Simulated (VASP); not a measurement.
**LaCuSeO: the band gap, functional by functional**

How does the band gap of LaCuSeO depend on the functional? The starting structure is a measured crystal structure from the Crystallography Open Database. The atoms were first relaxed with LDA in that cell, in a run that isn't shown, and the relaxed structure is the one below. Meshes and data sets differ where the inputs say so.

Program: VASP 6.6.1. Level of theory: Kohn-Sham DFT with plane waves and PAW; 9 levels of theory, named at each step. Results are calculated unless marked as measured.

### Step 1. The structure

Symmetry: P4/nmm, No. 129, tetragonal system. The conventional cell has a = 4.067 Å, b = 4.067 Å, c = 8.797 Å, α = 90.00°, β = 90.00°, γ = 90.00°. Nearest to La lie 4 O at 2.37 Å. Se has 4 Cu at 2.50 Å nearest. Nearest to Cu lie 4 Se at 2.50 Å. Nearest to O lie 4 La at 2.37 Å. Farther neighbours and most contacts between anions are not listed.

Structure file:

```xyz
8
Lattice="4.0671 0.0000 0.0000 0.0000 4.0671 0.0000 0.0000 0.0000 8.7975" Properties=species:S:1:pos:R:3 pbc="T T T"
La    0.0000    2.0336    7.5793
La    2.0336    0.0000    1.2182
Se    0.0000    2.0336    2.9505
Se    2.0336    0.0000    5.8470
Cu    0.0000    0.0000    4.3987
Cu    2.0336    2.0336    4.3987
O     0.0000    0.0000    0.0000
O     2.0336    2.0336    0.0000
```

### Step 2. Bands with LDA

LDA, the lowest rung, knows the local density alone.

Contents of INCAR:

```
SYSTEM = LaCuSeO
PREC = Accurate
ENCUT = 460
EDIFF = 1E-06
NELM = 100
ISMEAR = 0
SIGMA = 0.03
LREAL = .FALSE.
ALGO = Normal
GGA = CA
NBANDS = 54
LASPH = .TRUE.
LORBIT = 11
LWAVE = .FALSE.
LCHARG = .FALSE.
KPAR = 8
```

Contents of POSCAR:

```
LaCuSeO
1.0
    4.0671200000      0.0000000000      0.0000000000
    0.0000000000      4.0671200000      0.0000000000
    0.0000000000      0.0000000000      8.7975000000
La Se Cu O
2 2 2 2
Direct
    0.0000000000      0.5000000000      0.8615238385
    0.5000000000      0.0000000000      0.1384761615
    0.0000000000      0.5000000000      0.3353802101
    0.5000000000      0.0000000000      0.6646197899
    0.0000000000      0.0000000000      0.5000000000
    0.5000000000      0.5000000000      0.5000000000
    0.0000000000      0.0000000000      0.0000000000
    0.5000000000      0.5000000000      0.0000000000
```

Contents of KPOINTS:

```
Automatic mesh
0
Gamma
6 6 4
0 0 0
```

Contents of KPOINTS_OPT:

```
Line mode
8
Line-mode
Reciprocal
  0.00000000   0.00000000   0.00000000 GAMMA
  0.00000000   0.50000000   0.00000000 X

  0.00000000   0.50000000   0.00000000 X
  0.50000000   0.50000000   0.00000000 M

  0.50000000   0.50000000   0.00000000 M
  0.00000000   0.00000000   0.00000000 GAMMA

  0.00000000   0.00000000   0.00000000 GAMMA
  0.00000000   0.00000000   0.50000000 Z

  0.00000000   0.00000000   0.50000000 Z
  0.00000000   0.50000000   0.50000000 R

  0.00000000   0.50000000   0.50000000 R
  0.50000000   0.50000000   0.50000000 A

  0.50000000   0.50000000   0.50000000 A
  0.00000000   0.00000000   0.50000000 Z

  0.00000000   0.50000000   0.00000000 X
  0.00000000   0.50000000   0.50000000 R

  0.50000000   0.50000000   0.00000000 M
  0.50000000   0.50000000   0.50000000 A
```

PAW data sets: La, Se, Cu and O (LDA family, release 64).

Run with:

```bash
mpirun -np 8 vasp_std
```

The program printed:

```text
[banner, memory and clock lines left out]
running    8 mpi-ranks, on    1 nodes
 distrk:  each k-point on    1 cores,    8 groups
 distr:  one band on    1 cores,    1 groups

 POSCAR found type information on POSCAR LaSeCuO
 POSCAR found :  4 types and       8 ions
|                                                                             |
|           W    W    AA    RRRRR   N    N  II  N    N   GGGG   !!!           |
|           W    W   A  A   R    R  NN   N  II  NN   N  G    G  !!!           |
|           W    W  A    A  R    R  N N  N  II  N N  N  G       !!!           |
|           W WW W  AAAAAA  RRRRR   N  N N  II  N  N N  G  GGG   !            |
|           WW  WW  A    A  R   R   N   NN  II  N   NN  G    G                |
|           W    W  A    A  R    R  N    N  II  N    N   GGGG   !!!           |
|                                                                             |
|     For optimal performance we recommend to set                             |
|       NCORE = 2 up to number-of-cores-per-socket                            |
|     NCORE specifies how many cores store one orbital (NPAR=cpu/NCORE).      |
|     This setting can greatly improve the performance of VASP for DFT.       |
|     The default, NCORE=1 might be grossly inefficient on modern             |
|     multi-core architectures or massively parallel machines. Do your        |
|     Unfortunately you need to use the default for GW and RPA                |
|     calculations (for HF NCORE is supported but not extensively tested      |
|     yet).                                                                   |
|                                                                             |

 LDA part: xc-table for (Slater(with rela. corr.)+CA(PZ))
 , standard interpolation
 POSCAR, INCAR and KPOINTS ok, starting setup
 FFT: planning ... GRIDC
 FFT: planning ... GRID_SOFT
 FFT: planning ... GRID
 WAVECAR not read
 entering main loop
       N       E                     dE             d eps       ncg     rms          rms(c)
DAV:   1     0.698021896498E+03    0.69802E+03   -0.22582E+04  3378   0.171E+03
DAV:   2     0.119110357749E+03   -0.57891E+03   -0.50280E+03  3502   0.354E+02
DAV:   3    -0.429689528344E+02   -0.16208E+03   -0.14613E+03  4104   0.193E+02
DAV:   4    -0.647952526339E+02   -0.21826E+02   -0.20409E+02  5184   0.733E+01
DAV:   5    -0.663767896281E+02   -0.15815E+01   -0.15207E+01  5738   0.213E+01    0.361E+01
DAV:   6    -0.935183125728E+02   -0.27142E+02   -0.66439E+02  5044   0.297E+02    0.319E+01
DAV:   7    -0.643215514986E+02    0.29197E+02   -0.13795E+02  5508   0.119E+02    0.153E+01
DAV:   8    -0.582079701580E+02    0.61136E+01   -0.17746E+01  5666   0.515E+01    0.688E+00
DAV:   9    -0.576344935032E+02    0.57348E+00   -0.50726E+00  5832   0.152E+01    0.498E+00
DAV:  10    -0.566636698459E+02    0.97082E+00   -0.23382E+00  5416   0.315E+01    0.114E+00
DAV:  11    -0.567996936649E+02   -0.13602E+00   -0.16983E+00  6034   0.737E+00    0.149E+00
DAV:  12    -0.567835108953E+02    0.16183E-01   -0.33292E-01  5660   0.803E+00    0.823E-01
DAV:  13    -0.567829673262E+02    0.54357E-03   -0.92363E-02  5712   0.280E+00    0.451E-01
DAV:  14    -0.567783607766E+02    0.46065E-02   -0.13333E-02  6000   0.150E+00    0.254E-01
DAV:  15    -0.567783018962E+02    0.58880E-04   -0.15213E-02  5584   0.104E+00    0.133E-01
DAV:  16    -0.567782230152E+02    0.78881E-04   -0.19564E-03  5272   0.383E-01    0.807E-02
DAV:  17    -0.567781386116E+02    0.84404E-04   -0.26887E-04  6016   0.165E-01    0.231E-02
DAV:  18    -0.567781440910E+02   -0.54794E-05   -0.22214E-04  5776   0.158E-01    0.204E-02
DAV:  19    -0.567781415559E+02    0.25351E-05   -0.48000E-05  5608   0.564E-02    0.134E-02
DAV:  20    -0.567781404907E+02    0.10652E-05   -0.71975E-06  4432   0.161E-02    0.886E-03
DAV:  21    -0.567781391235E+02    0.13672E-05   -0.31387E-06  4280   0.206E-02    0.145E-03
DAV:  22    -0.567781396866E+02   -0.56316E-06   -0.63470E-06  3544   0.102E-02
   1 F= -.56778140E+02 E0= -.56778140E+02  d E =-.178259E-22
 Start KPOINTS_OPT (optional k-point list driver)
k-point batch [1-30\72]
       N       E                     dE             ncg
DAV:   1     0.191576298697E+05   -0.13023E+05     3372
DAV:   2     0.218215349894E+04   -0.16975E+05     3408
DAV:   3    -0.231217237581E+04   -0.44943E+04     3958
DAV:   4    -0.297966710075E+04   -0.66749E+03     5320
DAV:   5    -0.301684451189E+04   -0.37177E+02     5866
DAV:   6    -0.301916777374E+04   -0.23233E+01     5664
DAV:   7    -0.301932424854E+04   -0.15647E+00     5840
DAV:   8    -0.301933558929E+04   -0.11341E-01     5736
DAV:   9    -0.301933612821E+04   -0.53892E-03     5840
DAV:  10    -0.301933616554E+04   -0.37326E-04     5264
DAV:  11    -0.301933616717E+04   -0.16308E-05     3240
DAV:  12    -0.301933616748E+04   -0.30603E-06     2304
[...]
k-point batch [61-72\72]
       N       E                     dE             ncg
DAV:   1     0.365953091955E+05   -0.16683E+05     1310
DAV:   2     0.298938166713E+05   -0.67015E+04     1384
DAV:   3     0.280865514610E+05   -0.18073E+04     1590
DAV:   4     0.278195432443E+05   -0.26701E+03     2074
DAV:   5     0.278039700599E+05   -0.15573E+02     2400
DAV:   6     0.278029345850E+05   -0.10355E+01     2352
DAV:   7     0.278028720739E+05   -0.62511E-01     2352
DAV:   8     0.278028681958E+05   -0.38781E-02     2360
DAV:   9     0.278028680136E+05   -0.18219E-03     2384
DAV:  10     0.278028680029E+05   -0.10726E-04     2064
DAV:  11     0.278028680024E+05   -0.46160E-06     1360
```

Elapsed: 51 s, on 8 MPI ranks of Intel Xeon 6975P-C (Granite Rapids), shared host; peak memory 3.6 GiB; 6.6 min of CPU time.

Lines that name or quote the potential files are left out of all logs, and their timing lines are given in words.

From OUTCAR (step 2):

```text
ion  position               nearest neighbor table
   1  0.000  0.500  0.862-   7 2.37   8 2.37   7 2.37   8 2.37
   2  0.500  0.000  0.138-   7 2.37   8 2.37   8 2.37   7 2.37
   3  0.000  0.500  0.335-   5 2.50   6 2.50   5 2.50   6 2.50
   4  0.500  0.000  0.665-   5 2.50   6 2.50   6 2.50   5 2.50
   5  0.000  0.000  0.500-   3 2.50   4 2.50   3 2.50   4 2.50
   6  0.500  0.500  0.500-   3 2.50   4 2.50   4 2.50   3 2.50
   7  0.000  0.000  0.000-   1 2.37   2 2.37   1 2.37   2 2.37
   8  0.500  0.500  0.000-   1 2.37   2 2.37   2 2.37   1 2.37

  LATTYP: Found a simple tetragonal cell.
 ALAT       =     4.0671200000
 C/A-ratio  =     2.1630785421

 Subroutine GETGRP returns: Found 16 space group operations
 (whereof  8 operations were pure point group operations)

The static configuration has the point symmetry D_2d.
 The point group associated with its full space group is D_4h.

 Found     30 irreducible k-points:

   k-points           NKPTS =     30   k-points in BZ     NKDIM =     30   number of bands    NBANDS=     54

   dimension x,y,z NGX =    28 NGY =   28 NGZ =   64
   dimension x,y,z NGXF=    56 NGYF=   56 NGZF=  128

   ENCUT  =  460.0 eV  33.81 Ry    5.81 a.u.   7.11  7.11 15.38*2*pi/ulx,y,z

   NELECT =      68.0000    total number of electrons

 k-points in reciprocal lattice and weights: Automatic mesh
   0.00000000  0.00000000  0.00000000       0.007
   0.16666667  0.00000000  0.00000000       0.028
   0.33333333  0.00000000  0.00000000       0.028
   0.50000000  0.00000000  0.00000000       0.014
   0.16666667  0.16666667  0.00000000       0.028
   0.33333333  0.16666667  0.00000000       0.056
   0.50000000  0.16666667  0.00000000       0.028
   0.33333333  0.33333333  0.00000000       0.028
   0.50000000  0.33333333  0.00000000       0.028
[...]
0.50000000  0.33333333  0.50000000       0.028
   0.50000000  0.50000000  0.50000000       0.007

 average (electrostatic) potential at core
       1 -96.3439       2 -96.3439       3 -57.5819       4 -57.5819       5 -64.5192
       6 -64.5192       7 -69.2442       8 -69.2442

 E-fermi :   7.0894

 k-point     1 :       0.0000    0.0000    0.0000
  band No.  band energies     occupation
    ...
     30       5.2538      2.00000
     31       5.3890      2.00000
     32       6.4098      2.00000
     33       6.8904      2.00000
     34       6.8904      2.00000
     35       8.3097      0.00000
     36       8.3113      0.00000
     37       8.7936      0.00000
     38       8.9130      0.00000
     39       9.3888      0.00000
    ...

 k-point     2 :       0.1667    0.0000    0.0000
  band No.  band energies     occupation
    ...
     30       5.0513      2.00000
     31       5.6043      2.00000
     32       6.3041      2.00000
     33       6.3341      2.00000
     34       6.7884      2.00000
     35       8.6313      0.00000
     36       8.7239      0.00000
     37       9.2864      0.00000
     38       9.4155      0.00000
     39       9.4414      0.00000
    ...

 k-point     3 :       0.3333    0.0000    0.0000
  band No.  band energies     occupation
    ...
     30       4.7805      2.00000
     31       5.8711      2.00000
     32       5.9731      2.00000
     33       6.0811      2.00000
     34       6.5127      2.00000
     35       8.8053      0.00000
     36       8.9521      0.00000
     37       9.1441      0.00000
     38       9.3697      0.00000
     39       9.6013      0.00000
    ...

  Total       -5.8082548     -5.8082548     -4.9279395      0.0000000      0.0000000      0.0000000
  in kB      -63.9474155    -63.9474155    -54.2553666      0.0000000      0.0000000      0.0000000
  external PRESSURE =     -60.7167325 kB  Pullay stress =       0.0000000 kB

  energy-cutoff  :      460.00
  volume of cell :      145.52
      direct lattice vectors                 reciprocal lattice vectors
     4.067120000  0.000000000  0.000000000     0.245874230  0.000000000  0.000000000
     0.000000000  4.067120000  0.000000000     0.000000000  0.245874230  0.000000000
     0.000000000  0.000000000  8.797500000     0.000000000  0.000000000  0.113668656

 POSITION                                       TOTAL-FORCE (eV/Angst)
 -----------------------------------------------------------------------------------
      0.00000      2.03356      7.57926        -0.000000      0.000000      0.009889
      2.03356      0.00000      1.21824        -0.000000     -0.000000     -0.009889
      0.00000      2.03356      2.95051        -0.000000      0.000000     -0.002595
      2.03356      0.00000      5.84699        -0.000000      0.000000      0.002595
      0.00000      0.00000      4.39875        -0.000000      0.000000      0.000000
      2.03356      2.03356      4.39875         0.000000      0.000000      0.000000
      0.00000      0.00000      0.00000        -0.000000      0.000000      0.000000
      2.03356      2.03356      0.00000        -0.000000     -0.000000      0.000000
 -----------------------------------------------------------------------------------
    total drift:                                0.000000      0.000000      0.000000

  FREE ENERGIE OF THE ION-ELECTRON SYSTEM (eV)
  ---------------------------------------------------
  free  energy   TOTEN  =       -56.7781396866 eV

  energy  without entropy=      -56.7781396866  energy(sigma->0) =      -56.77813969

 total charge
# of ion       s       p       d       f       tot
--------------------------------------------------
    1        2.033   5.664   0.655   0.254   8.606
    2        2.033   5.664   0.655   0.254   8.606
    3        1.435   2.392   0.047   0.000   3.873
    4        1.435   2.392   0.047   0.000   3.873
    5        0.345   0.324   9.286   0.000   9.955
    6        0.345   0.324   9.286   0.000   9.955
    7        1.566   3.448   0.000   0.000   5.014
    8        1.566   3.448   0.000   0.000   5.014
--------------------------------------------------
tot         10.758  23.655  19.975   0.508  54.895

[... 3 further parts left out ...]
```

Spin-orbit coupling is off here; with elements this heavy it can split and shift levels by tenths of an eV. At this level the cell is under a tension of 6.1 GPa, so at these settings it is away from equilibrium.

LDA gives a direct gap of 1.419 eV.

### Step 3. Bands with PBE

PBE, the usual starting point, adds the gradient of the density.

Changes to INCAR since step 2:

```diff
@@ -9,3 +9,3 @@
 ALGO = Normal
-GGA = CA
+GGA = PE
 NBANDS = 54
```

POSCAR is that of step 2.

KPOINTS is that of step 2.

KPOINTS_OPT is that of step 2.

PAW data sets: La, Se, Cu and O (PBE family, release 64).

Run with:

```bash
mpirun -np 8 vasp_std
```

The program printed:

```text
[banner, memory and clock lines left out]
running    8 mpi-ranks, on    1 nodes
[...]
[... a notice as in an earlier step ...]

 LDA part: xc-table for (Slater+PW92), standard interpolation
 POSCAR, INCAR and KPOINTS ok, starting setup
[...]
entering main loop
       N       E                     dE             d eps       ncg     rms          rms(c)
DAV:   1     0.713404319157E+03    0.71340E+03   -0.22658E+04  3352   0.170E+03
DAV:   2     0.128403726605E+03   -0.58500E+03   -0.50950E+03  3472   0.352E+02
DAV:   3    -0.359571067825E+02   -0.16436E+03   -0.14782E+03  4156   0.192E+02
DAV:   4    -0.583816373382E+02   -0.22425E+02   -0.20899E+02  5178   0.733E+01
[...]
DAV:  20    -0.503481439499E+02    0.11234E-05   -0.92685E-07  2832   0.143E-02    0.600E-03
DAV:  21    -0.503481438087E+02    0.14117E-06   -0.12077E-05  4152   0.151E-02    0.487E-03
DAV:  22    -0.503481436153E+02    0.19347E-06   -0.11588E-06  2446   0.722E-03
   1 F= -.50348144E+02 E0= -.50348144E+02  d E =-.207724E-25
 Start KPOINTS_OPT (optional k-point list driver)
k-point batch [1-30\72]
       N       E                     dE             ncg
DAV:   1     0.196932491812E+05   -0.12487E+05     3350
DAV:   2     0.257966845748E+04   -0.17114E+05     3440
DAV:   3    -0.197333029883E+04   -0.45530E+04     3894
DAV:   4    -0.265642679837E+04   -0.68310E+03     5294
[...]
DAV:  10    -0.269519364510E+04   -0.55078E-04     5256
DAV:  11    -0.269519364634E+04   -0.12402E-05     3432
DAV:  12    -0.269519364660E+04   -0.26386E-06     2416
[...]
k-point batch [61-72\72]
       N       E                     dE             ncg
DAV:   1     0.367907232577E+05   -0.16488E+05     1302
DAV:   2     0.300410478645E+05   -0.67497E+04     1392
DAV:   3     0.282046107200E+05   -0.18364E+04     1616
DAV:   4     0.279479680590E+05   -0.25664E+03     2056
[...]
DAV:   9     0.279326630055E+05   -0.16019E-03     2352
DAV:  10     0.279326629958E+05   -0.96233E-05     2136
DAV:  11     0.279326629954E+05   -0.40617E-06     1440
```

It took 52 s on 8 MPI ranks; peak memory 3.8 GiB; 6.7 min of CPU time.

From OUTCAR (step 3):

```text
  Total        1.2013575      1.2013575      1.2960815      0.0000000      0.0000000      0.0000000
  in kB       13.2266423     13.2266423     14.2695293      0.0000000      0.0000000      0.0000000
  external PRESSURE =      13.5742713 kB  Pullay stress =       0.0000000 kB

 POSITION                                       TOTAL-FORCE (eV/Angst)
 -----------------------------------------------------------------------------------
      0.00000      2.03356      7.57926        -0.000000     -0.000000     -0.371729
      2.03356      0.00000      1.21824        -0.000000      0.000000      0.371729
      0.00000      2.03356      2.95051        -0.000000     -0.000000     -0.392488
      2.03356      0.00000      5.84699        -0.000000      0.000000      0.392488
      0.00000      0.00000      4.39875        -0.000000      0.000000      0.000000
      2.03356      2.03356      4.39875         0.000000      0.000000      0.000000
      0.00000      0.00000      0.00000        -0.000000      0.000000      0.000000
      2.03356      2.03356      0.00000        -0.000000     -0.000000      0.000000
 -----------------------------------------------------------------------------------
    total drift:                                0.000000      0.000000      0.000000

  FREE ENERGIE OF THE ION-ELECTRON SYSTEM (eV)
  ---------------------------------------------------
  free  energy   TOTEN  =       -50.3481436153 eV

  energy  without entropy=      -50.3481436153  energy(sigma->0) =      -50.34814362

[... 2 parts as in an earlier step ...]

[... 1 further part left out ...]
[key lines of the parts left out:]
E-fermi :   7.2971
```

PBE gives a direct gap of 1.503 eV. The least gap is +0.083 eV from that of LDA.

(Continued in part 2 of 3.)

[Lines on the potential files, build, host, timing and source positions are cut from VASP's logs without a mark.]

[Logs are printed without paths, hosts, clocks, repeated set-up lines and the standing remarks that a program may print on its own settings, such as how far it seeks lower states.]

[Hosts, paths, dates, database ids (printed as entryN), source tags and the programs' standing remarks are cut or masked in the printed files.]
